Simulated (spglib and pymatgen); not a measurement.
```cif
data_Cr8Mn8Ti8
_chemical_formula_sum 'Ti8 Mn8 Cr8'
_space_group_name_H-M_alt 'Amm2'
_space_group_IT_number 38
_space_group_name_Hall 'A 2 -2'
_cell_length_a 7.53170
_cell_length_b 5.00225
_cell_length_c 8.78999
_cell_angle_alpha 90.000
_cell_angle_beta 90.000
_cell_angle_gamma 90.000
loop_
_space_group_symop_operation_xyz
  'x, y, z'
  '-x, -y, z'
  '-x, y, z'
  'x, -y, z'
  'x, y+1/2, z+1/2'
  '-x, -y+1/2, z+1/2'
  '-x, y+1/2, z+1/2'
  'x, -y+1/2, z+1/2'
loop_
_atom_site_label
_atom_site_type_symbol
_atom_site_symmetry_multiplicity
_atom_site_Wyckoff_symbol
_atom_site_fract_x
_atom_site_fract_y
_atom_site_fract_z
_atom_site_occupancy
Ti1 Ti 4 c 0.18953 0.00000 0.66679 1
Ti2 Ti 4 c 0.31220 0.00000 0.33389 1
Mn1 Mn 2 a 0.00000 0.00000 0.16915 1
Mn2 Mn 4 e 0.50000 0.25457 0.08539 1
Mn3 Mn 2 b 0.50000 0.50000 0.33010 1
Cr1 Cr 4 c 0.24744 0.00000 0.99958 1
Cr2 Cr 4 d 0.00000 0.24148 0.41471 1
```

Task: Which lines does a powder of this crystal give with Cu Kα radiation (λ = 1.54184 Å)?

Result: Simulated powder pattern, Cu Kα, λ = 1.54184 Å (kinematic, ideal powder, no thermal factors, no anomalous dispersion; the 30 strongest lines at most, above 1 %, up to 2θ = 90°):

| 2θ (°) | I/Imax (%) | hkl |
|---|---|---|
| 20.20 | 5.4 | (002) |
| 20.43 | 11 | (011) |
| 23.63 | 15 | (200)+(111) |
| 35.51 | 24 | (013) |
| 35.91 | 12 | (020) |
| 41.07 | 5.6 | (004) |
| 41.42 | 28 | (302) |
| 41.54 | 57 | (311) |
| 41.54 | 10 | (022) |
| 42.87 | 49 | (104) |
| 43.09 | 100 | (213) |
| 43.32 | 95 | (122) |
| 43.43 | 47 | (220) |
| 47.93 | 12 | (204) |
| 48.34 | 27 | (400) |
| 48.35 | 23 | (222) |
| 52.90 | 4.6 | (402) |
| 53.00 | 9.3 | (411) |
| 55.95 | 6.5 | (322) |
| 67.71 | 10 | (315) |
| 67.96 | 9.4 | (324) |
| 68.38 | 9.5 | (331) |
| 68.75 | 10 | (206) |
| 69.50 | 21 | (233) |
| 75.16 | 25 | (026) |
| 75.78 | 3.9 | (600) |
| 76.12 | 12 | (040) |
| 76.70 | 11 | (504) |
| 77.02 | 23 | (522) |
| 89.42 | 4.9 | (317) |

The structure is the DFT-relaxed one (GGA, GGA+U or r2SCAN) of Materials Project entry mp-1216946. By spglib and pymatgen, symprec 0.01 Å.
